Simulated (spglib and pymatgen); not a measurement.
```cif
data_Bi4I4In8Se16
_chemical_formula_sum 'In8 Bi4 Se16 I4'
_space_group_name_H-M_alt 'Pnma'
_space_group_IT_number 62
_space_group_name_Hall '-P 2ac 2n'
_cell_length_a 14.18215
_cell_length_b 4.19147
_cell_length_c 17.31512
_cell_angle_alpha 90.000
_cell_angle_beta 90.000
_cell_angle_gamma 90.000
loop_
_atom_site_label
_atom_site_type_symbol
_atom_site_symmetry_multiplicity
_atom_site_Wyckoff_symbol
_atom_site_fract_x
_atom_site_fract_y
_atom_site_fract_z
_atom_site_occupancy
In1 In 4 c 0.24120 0.25000 0.50300 1
In2 In 4 c 0.39090 0.25000 0.13810 1
Bi1 Bi 4 c 0.04010 0.25000 0.89440 1
Se1 Se 4 c 0.10490 0.25000 0.04320 1
Se2 Se 4 c 0.22030 0.25000 0.66260 1
Se3 Se 4 c 0.32490 0.25000 0.36390 1
Se4 Se 4 c 0.11710 0.75000 0.48570 1
I1 I 4 c 0.05530 0.25000 0.27690 1
```

Problem. Do the factor-group analysis of the Γ-point phonons.

Solution. Point group mmm, 32 atoms in the primitive cell, 96 modes. Γ = 16Ag + 8B1g + 16B2g + 8B3g + 8Au + 16B1u + 8B2u + 16B3u. Acoustic: B1u + B2u + B3u. IR active: 15B1u + 7B2u + 15B3u. Raman active: 16Ag + 8B1g + 16B2g + 8B3g. Silent: 8Au. (Labels as in phonopy's character tables, standard setting.)

Structure: Materials Project mp-1201600, relaxed with DFT. Worked out with spglib and pymatgen to 0.01 Å.
